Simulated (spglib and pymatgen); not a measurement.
Total pair distribution g(r) of the ideal crystal, all pairs weighted alike, broadened by a Gaussian of σ = 0.08 Å:

```
r (Å) | g(r)
      3.9 |  0.00
      4.0 |  0.02
      4.1 | # 0.17
      4.2 | ### 0.55
      4.3 | ##### 0.77
      4.4 | ## 0.42
      4.5 | ## 0.36
      4.6 | #### 0.67
      4.7 | ###### 1.02
      4.8 | ############### 2.54
      4.9 | ######################## 4.09
      5.0 | ########################## 4.34
      5.1 | ############################## 5.04
      5.2 | ####################### 3.89
      5.3 | ############### 2.53
      5.4 | ############ 2.06
      5.5 | ######### 1.49
      5.6 | ###### 1.04
      5.7 | ## 0.32
      5.8 |  0.03
      5.9 |  0.05
      6.0 | ## 0.35
```

To which candidate does the pair distribution belong?
A) Rb, I4/mmm (No. 139), a = b = 5.0683 Å, c = 7.4497 Å, α = β = γ = 90.00°
B) Rb, I4₁/amd, origin choice 1 (No. 141), a = b = 4.7580 Å, c = 16.9773 Å, α = β = γ = 90.00°
C) Rb, C222₁ (No. 20), a = 11.5800 Å, b = 16.9080 Å, c = 25.5523 Å, α = β = γ = 90.00°
D) Rb, Fm-3m (No. 225), a = b = c = 7.2798 Å, α = β = γ = 90.00°

C, Rb, C222₁ (No. 20), a = 11.5800 Å, b = 16.9080 Å, c = 25.5523 Å, α = β = γ = 90.00°

Other candidates: Rb, DFT-relaxed, Materials Project mp-12628; Rb, DFT-relaxed, Materials Project mp-975519; Rb, DFT-relaxed, Materials Project mp-639736.

Structure: Materials Project mp-569688, relaxed with DFT. (spglib and pymatgen; tolerance 0.01 Å.)
